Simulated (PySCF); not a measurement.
Gas-phase reaction: 4 SiH2Cl + 2 HCl = 2 Si2H5 + 3 Cl2

Method: PySCF energies (xtb for GFN2) plus ideal-gas RRHO corrections (1 bar). † marks an energy on the PBE0/def2-TZVP geometry and frequencies; other levels use their own. CCSD(T) freezes the core. 6-31G* has spherical d functions here. Open shells (unrestricted): SiH2Cl (multiplicity 2), Si2H5 (multiplicity 2); the rest are closed-shell singlets. GFN2 has no spin-polarisation term. B3LYP is the form with VWN-RPA correlation. SiH2Cl, Si2H5: computed as isolated molecules; such fragments, hydroxides, amides, oligomers or adducts are transient or little studied in the gas. CCSD(T) isn't extrapolated to the basis-set limit; its ΔH°(298 K) is 560.3 kJ in def2-SVP and 539.9 kJ in def2-TZVPP. The harmonic model lacks anharmonicity and excited electronic states, which grow with temperature; levels with a mode under 35 cm⁻¹ are left out. Internal rotation in Si2H5 is treated as a harmonic vibration of one conformer, which makes the entropy rough.

ΔH° and ΔS° at 298 K: B3LYP/6-31G* 517 kJ, -169 J/K; CCSD(T)/def2-TZVPP† 540 kJ, -170 J/K; GFN2-xTB 327 kJ, -169 J/K; HF/6-31G* 672 kJ, -174 J/K; HF/def2-TZVP† 672 kJ, -170 J/K; PBE/def2-SVP 502 kJ, -165 J/K.

Task: With the heat capacities included, give log10 K (1 bar) at 500, 800, 1600, 2000, 2500 K from B3LYP/6-31G*, CCSD(T)/def2-TZVPP†, GFN2-xTB, HF/6-31G*, HF/def2-TZVP†, PBE/def2-SVP.

Result: 
```csv
T (K),B3LYP/6-31G*,CCSD(T)/def2-TZVPP†,GFN2-xTB,HF/6-31G*,HF/def2-TZVP†,PBE/def2-SVP
500,-62.7,-65.2,-43.0,-79.2,-79.0,-61.0
800,-42.3,-43.9,-30.0,-52.7,-52.5,-41.2
1600,-25.0,-25.8,-18.9,-30.4,-30.1,-24.3
2000,-21.5,-22.1,-16.6,-25.8,-25.6,-20.8
2500,-18.6,-19.1,-14.7,-22.1,-21.8,-18.0
```
